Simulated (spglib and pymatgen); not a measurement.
This cell was written in a non-standard basis with a shifted origin.

```
Sr(GeIr)2
1.0
    5.31685    -1.27473     2.33621
   -1.36575    -6.00931    -0.17070
   -1.43616   -15.55757    -5.22036
Ge Ir Sr
4 4 2
Direct
  0.40237   0.06746   0.68698
  0.90237   0.30488   0.44956
  0.90237   0.56746   0.18698
  0.40237   0.80488   0.94956
  0.15237   0.93617   0.31827
  0.65237   0.93617   0.31827
  0.15237   0.43617   0.81827
  0.65237   0.43617   0.81827
  0.40237   0.43617   0.31827
  0.90237   0.93617   0.81827
```

Task: Reduce this cell to its standard setting and name the space group.

Result: Tetragonal, point group 4/mmm, Pearson symbol tI10; the primitive cell holds 5 atoms. Sites, in one of the equivalent choices of origin:

Space group I4/mmm (No. 139); a = b = 4.2043 Å, c = 10.8015 Å, α = β = γ = 90.00°

| atom | site | symmetry | x | y | z |
|---|---|---|---|---|---|
| Sr | 2a | 4/mmm | 0.0000 | 0.0000 | 0.0000 |
| Ge | 4e | 4mm | 0.0000 | 0.0000 | 0.3687 |
| Ir | 4d | -4m2 | 0.0000 | 0.5000 | 0.2500 |

The structure is the DFT-relaxed one (GGA, GGA+U or r2SCAN) of Materials Project entry mp-978853. By spglib and pymatgen, symprec 0.01 Å.
